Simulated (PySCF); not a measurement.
All values below come from B3LYP-D3(BJ)/def2-TZVP (PySCF). Gas-phase values, no solvent. One relaxed conformer stands for a flexible species; it need not be the lowest. B3LYP has the VWN-RPA correlation part, as in Gaussian. 

Reference species (SMILES): `[C](C)[SiH3]` (lower triplet) (neutral, multiplicity 3).

```json
{
  "highest_occupied_spin_orbital": "-6.04 eV"
}
```

Changed species: `C=C[C]C` (lower triplet; C–C–C–C torsion 180°) (X = vinyl, multiplicity 3; the reference has X = silyl, multiplicity 3).

Question: Give the shifts of the highest occupied spin orbital.

Answer: the highest occupied spin orbital rises by 0.79 eV, to -5.25 eV.
